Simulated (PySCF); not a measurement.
Computed IR spectrum (relative IR intensity) of a molecule C2H8O2Si. Coordinates come from a r2SCAN-D4/def2-SVP optimisation. Other conformers were not sampled. Computed with r2SCAN-D4/def2-SVP in PySCF. Frequencies are harmonic and unscaled.

Lines under 2 % of the strongest are left out, and lines within 2 cm⁻¹ are merged.

| ν (cm⁻¹) | relative intensity |
|---|---|
| 169 | 3.2 |
| 256 | 12 |
| 286 | 10 |
| 327 | 26 |
| 409 | 12 |
| 642 | 32 |
| 740 | 9.1 |
| 783 | 11 |
| 837 | 52 |
| 895 | 8.2 |
| 940 | 83 |
| 963 | 53 |
| 983 | 69 |
| 1116 | 11 |
| 1139 | 100 |
| 1168 | 2.8 |
| 1411 | 15 |
| 1452 | 2.6 |
| 2248 | 38 |
| 2252 | 67 |
| 2981 | 19 |
| 3032 | 15 |
| 3040 | 6.5 |
| 3144 | 15 |
| 3880 | 34 |

Q: Which structure fits?
(A) OC[SiH2]CO
(B) C[C@H](O)[SiH2]O
(C) CCO[SiH2]O
(D) CO[Si@@H](C)O

A: C, CCO[SiH2]O
